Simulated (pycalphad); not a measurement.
CALPHAD calculation (pycalphad, COST 507 light-alloy database (1999)), 1 atm. The data set is of 1999 and partly superseded. Diffusion is slow at the low end, where real alloys seldom reach equilibrium.

Molar enthalpy of Fe-4.3Ti (at.%) in equilibrium (SER reference):

```csv
T (K),H (kJ/mol),phases
2150,84.93,LIQUID
2070,81.25,LIQUID
1990,77.57,LIQUID
1910,73.89,LIQUID
1830,70.21,LIQUID
1790,68.37,LIQUID
1750,66.58,LIQUID
1670,50.26,BCC_A2
1630,48.68,BCC_A2
1590,47.10,BCC_A2
1510,43.97,BCC_A2
1430,40.88,BCC_A2
1350,37.80,BCC_A2
1270,34.72,BCC_A2
1190,31.55,BCC_A2 + LAVES_C14
1110,27.85,BCC_A2 + LAVES_C14
1030,23.86,BCC_A2 + LAVES_C14
950,19.26,BCC_A2 + LAVES_C14
870,15.44,BCC_A2 + LAVES_C14
790,12.11,BCC_A2 + LAVES_C14
710,9.11,BCC_A2 + LAVES_C14
630,6.37,BCC_A2 + LAVES_C14
550,3.83,BCC_A2 + LAVES_C14
```

Cooling from 1750 K to 1670 K, across the freezing range, releases 16.3 kJ/mol, or 294 J/g. The slope is 45 J/(mol K) in the liquid and 40 J/(mol K) just below the solidus, where it includes any heat of precipitation. Liquidus 1747 K, solidus 1679 K. Changes were sought between steps of 40 K, so a narrower field can be missed.

Database names, with the compositions (at.%) that they take in these runs: LAVES_C14: Fe 67-72 Ti 28-33. BCC_A2 is bcc.
